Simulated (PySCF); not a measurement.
Gas-phase reaction: GaH3 + 2 C3H4 (propyne) → GaH(CH3)2 + 2 C2H2 (acetylene)

Energies from PySCF, thermal terms from the rigid-rotor harmonic-oscillator model, ideal gas at 1 bar. † marks an energy on the PBE0/def2-TZVP geometry and frequencies; other levels use their own. CCSD(T) freezes the core. 6-31G* has spherical d functions here. All species are closed-shell singlets. B3LYP is the form with VWN-RPA correlation. Ga: all electrons, no relativistic terms. GaH3, GaH(CH3)2: computed as isolated molecules; such fragments, hydroxides, amides, oligomers or adducts are transient or little studied in the gas. CCSD(T) isn't extrapolated to the basis-set limit.

B3LYP/6-31G* gives ΔH°(298 K) = 17 kJ.

Q: What do CCSD(T)/def2-SVP†, PBE/def2-SVP, PBE0/def2-QZVP† give?

A: CCSD(T)/def2-SVP†: 4 kJ; PBE/def2-SVP: 19 kJ; PBE0/def2-QZVP†: 0 kJ. For scale, ΔH°(298 K) is 17 kJ at this level, -10 kJ at ωB97M-V/def2-TZVP†, and runs from -25 to 22 kJ over the 19 levels computed († marks an energy on the PBE0/def2-TZVP geometry).
